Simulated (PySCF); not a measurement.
Gas-phase reaction: 3 CH2CF2 + C4H10 (n-butane) = 4 CH2CHF + CH3CHF2

Computed with PySCF and rigid-rotor harmonic-oscillator thermochemistry at 1 bar. † marks an energy on the PBE0/def2-TZVP geometry and frequencies; other levels use their own. MP2 freezes the core. 6-31G* has spherical d functions here. All species are closed-shell singlets. MP2 isn't extrapolated to the basis-set limit.

ωB97X-V/def2-TZVP† gives ΔH°(298 K) = 126 kJ.

What do MP2/def2-TZVPP†, HF/6-31G*, ωB97M-V/def2-TZVP† give?

MP2/def2-TZVPP†: 125 kJ; HF/6-31G*: 115 kJ; ωB97M-V/def2-TZVP†: 119 kJ. For scale, ΔH°(298 K) is 126 kJ at this level, 119 kJ at ωB97M-V/def2-TZVP†, and runs from 68 to 180 kJ over the 18 levels computed.
